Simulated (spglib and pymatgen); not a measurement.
```cif
data_Al24Ru8Tm6
_chemical_formula_sum 'Tm6 Al24 Ru8'
_space_group_name_H-M_alt 'P63/mmc'
_space_group_IT_number 194
_space_group_name_Hall '-P 6c 2c'
_cell_length_a 8.72775
_cell_length_b 8.72775
_cell_length_c 9.44217
_cell_angle_alpha 90.000
_cell_angle_beta 90.000
_cell_angle_gamma 120.000
loop_
_atom_site_label
_atom_site_type_symbol
_atom_site_symmetry_multiplicity
_atom_site_Wyckoff_symbol
_atom_site_fract_x
_atom_site_fract_y
_atom_site_fract_z
_atom_site_occupancy
Tm1 Tm 6 h 0.19356 0.38711 0.25000 1
Al1 Al 4 f 0.33333 0.66667 0.01064 1
Al2 Al 12 k 0.32447 0.16224 0.07739 1
Al3 Al 6 h 0.56060 0.12119 0.25000 1
Al4 Al 2 b 0.00000 0.00000 0.25000 1
Ru1 Ru 6 g 0.50000 0.50000 0.50000 1
Ru2 Ru 2 a 0.00000 0.00000 0.00000 1
```

Task: Describe the stacking of atomic layers parallel to (110) and the surface mesh of an ideal cut.

Result: Surface mesh 9.442 Å × 15.117 Å, angle 90.0°, area 142.74 Å². The stacking repeats (up to a lateral shift) every 4.364 Å. Layers (atoms within 0.1 Å grouped), per mesh:

```
layer  height (Å)         atoms  gap to next (Å)
-----  ----------  ------------  ---------------
1            0.00  Al12 Ru4 Tm2             1.39
2            1.39           Al2             0.44
3            1.83           Tm2             0.35
4            2.18       Al8 Ru4             0.35
5            2.53           Tm2             0.44
6            2.98           Al2             1.39
```

The structure is the DFT-relaxed one (GGA, GGA+U or r2SCAN) of Materials Project entry mp-1208023. Worked out with spglib and pymatgen to 0.01 Å.
